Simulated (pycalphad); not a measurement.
An equivalent pycalphad script:

```python
from pycalphad import Database, equilibrium, calculate, variables as v
import numpy as np
db = Database('COST507.tdb')
comps = ['AL', 'CE', 'VA']
phases = ['AL11_CEND3H', 'AL11_CEND3L', 'AL2_CEND', 'AL3_CEND', 'AL_CEND', 'AL_CEND3H', 'AL_CEND3L', 'BCC_A2', 'FCC_A1', 'LIQUID']
eq = equilibrium(db, comps, phases, {v.X('CE'): 0.0205, v.T: np.arange(1750, 499, -25), v.P: 101325, v.N: 1}, output=['HM', 'SM'])
```

All values are pycalphad results on the COST 507 light-alloy database (1999) (1 atm), not direct measurements. The data set is of 1999 and partly superseded. Amounts are mole fractions of atoms.

Results at three of the temperatures:

```
T = 1225.00 K, P = 101325 Pa, N = 1 mol of atoms
G = -64308 J/mol, H = 34296 J/mol, S = 80.49 J/(mol K)  (SER reference)
chemical potentials (J/mol): Al -60276, Ce -256991
phase             fraction      x(Al)      x(Ce)
LIQUID              1.0000     0.9795     0.0205
```

```
T = 1125.00 K, P = 101325 Pa, N = 1 mol of atoms
G = -56395 J/mol, H = 31041 J/mol, S = 77.72 J/(mol K)  (SER reference)
chemical potentials (J/mol): Al -52388, Ce -247892
phase             fraction      x(Al)      x(Ce)
LIQUID              1.0000     0.9795     0.0205
```

```
T = 575.00 K, P = 101325 Pa, N = 1 mol of atoms
G = -22672 J/mol, H = 3420 J/mol, S = 45.38 J/(mol K)  (SER reference)
chemical potentials (J/mol): Al -18841, Ce -205728
phase             fraction      x(Al)      x(Ce)
FCC_A1              0.9043     1.0000      1e-14
AL11_CEND3L         0.0957     0.7857     0.2143
```

Changes of the phase set, refined by bisection:

```
T (K)  phases above       phases below
-----  ------------  -----------------
912.5        liquid       fcc + liquid
897.0  fcc + liquid  AL11_CEND3L + fcc
```

Database names, with the compositions (at.%) that they take in these runs: AL11_CEND3L: Al 79 Ce 21. FCC_A1 is fcc.
